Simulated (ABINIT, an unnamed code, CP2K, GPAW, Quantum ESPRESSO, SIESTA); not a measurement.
## One structure in several programs: RuPt (P1, 2 atoms in the cell)

Self-consistent single point.

```
CELL_PARAMETERS angstrom
      2.74633     0.00000     0.00000
      0.00000     2.74633     0.00000
      0.00000     0.00000     3.91487
ATOMIC_POSITIONS crystal
  Ru 0.97906 0.00229 0.00204
  Pt 0.52094 0.49772 0.49796
```

All programs got the same cell, k-point mesh and kind of occupations (in the unnamed code's words: kpoints.mp_grid.grid = 9 9 6; scf.occupations.method = fermi_dirac; scf.occupations.width = 0.1 eV); potentials, basis and cutoffs are each program's usual ones.

| code | model | pressure (GPa) | largest force (eV/Å) | k-points | cutoff |
|---|---|---|---|---|---|
| unnamed code | PBEsol, PAW files made with PBE | -11.02 | 0.629 | 244 | default |
| ABINIT | PBEsol, norm-conserving pseudopotentials (PseudoDojo nc-sr-04 PBEsol standard) | -10.99 | 0.629 | 244 | 1143 eV |
| CP2K | PBEsol, GPW, DZVP-MOLOPT-SR-GTH basis, GTH-PBE potentials (GTH_POTENTIALS) | -10.06 | 0.662 | 244 | grid 500 Ry |
| Quantum ESPRESSO | PBEsol, GBRV 1.5 ultrasoft (PBESOL) pseudopotentials | -11.88 | 0.628 | 244 | 40 Ry |
| GPAW | PBEsol, GPAW PAW datasets PBEsol (made by gpaw-setup) | -11.26 | 0.621 | 244 | 550 eV |
| SIESTA | GGA PBEsol, numerical atomic orbitals DZP, PseudoDojo PBEsol standard norm-conserving potentials (rewritten from UPF to PSML) | -8.98 | 0.729 | 248 | grid 300 Ry |

The spread over the programs that give each value: pressure within 2.90 GPa; largest force within 0.108 eV/Å.

The starting cell comes from a database of computed structures (which also holds hypothetical and non-ambient phases and stackings), without a prior relaxation at this level. Its atoms were displaced at random from the sites of space group no. 123. On the unnamed code's run: Spin-orbit coupling is off. Spin polarisation is off. In the base run, with a pressure of about -11 GPa the cell is away from its equilibrium volume at this level.

### Question
Why do the programs differ, and what cannot be compared?

### Answer
Differences of this kind can come from the potentials, where these differ, and from what each basis and cutoff leave unconverged. The valence holds different numbers of electrons (unnamed code 34, ABINIT 34, CP2K 34, Quantum ESPRESSO 32, GPAW 32, SIESTA 34). The zero of total energies and Fermi levels follows the potentials and each program's conventions, so they are not compared here. CP2K and SIESTA use small atom-centred bases, whose incompleteness enters pressures, forces and empty levels differently from a plane-wave cutoff. The unnamed code's pressure is given at a fixed set of plane waves, as the other plane-wave codes print theirs; with its correction for the finite basis it is -10.88 GPa. The programs reduce the same mesh by symmetry to different extents, which changes the work and not the result. In the pressure, CP2K (by 1.08) and SIESTA (by 2.16) lie more than 1 GPa from the median of the plane-wave programs. In the force vectors, SIESTA (by 0.105) lies more than 0.08 eV/Å from the median of the plane-wave programs.

Left out of this page: Elk and FLEUR (not drawn, or without a comparable value).

Keys are those of the unnamed code.
